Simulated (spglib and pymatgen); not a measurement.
Space group P6₃/mmc (No. 194); a = 4.6193 Å, b = 4.6193 Å, c = 8.0725 Å, α = 90.00°, β = 90.00°, γ = 120.00°

```tsv
atom	site	symmetry	x	y	z
Pr	2a	-3m.	0.0000	0.0000	0.0000
Cu	2c	-6m2	0.3333	0.6667	0.2500
Pb	2d	-6m2	0.6667	0.3333	0.2500
```

Q: List all atoms of the conventional cell.

A: 6 atoms, in fractional coordinates:

| atom | x | y | z |
|---|---|---|---|
| Pr | 0.0000 | 0.0000 | 0.0000 |
| Pr | 0.0000 | 0.0000 | 0.5000 |
| Cu | 0.3333 | 0.6667 | 0.2500 |
| Cu | 0.6667 | 0.3333 | 0.7500 |
| Pb | 0.3333 | 0.6667 | 0.7500 |
| Pb | 0.6667 | 0.3333 | 0.2500 |

The structure is the DFT-relaxed one (GGA, GGA+U or r2SCAN) of Materials Project entry mp-1018900. Analysis: spglib and pymatgen, 0.01 Å.
